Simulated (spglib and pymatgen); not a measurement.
**Er in Fm-3m**

Space group Fm-3m (No. 225); a = b = c = 4.960 Å, α = β = γ = 90.00°

| atom | site | symmetry | x | y | z |
|---|---|---|---|---|---|
| Er | 4a | m-3m | 0.0000 | 0.0000 | 0.0000 |

Question: Describe the stacking of atomic layers parallel to (111) and the surface mesh of an ideal cut.

Answer: Surface mesh 3.507 Å × 3.507 Å, angle 120.0°, area 10.65 Å². The stacking repeats (up to a lateral shift) every 2.863 Å. Layers (atoms within 0.1 Å grouped), per mesh:

```tsv
layer	height (Å)	atoms	gap to next (Å)
1	0.00	Er	2.86
```

Coordinates from mp-10752 of the Materials Project (computed, not measured). By spglib and pymatgen, symprec 0.01 Å.
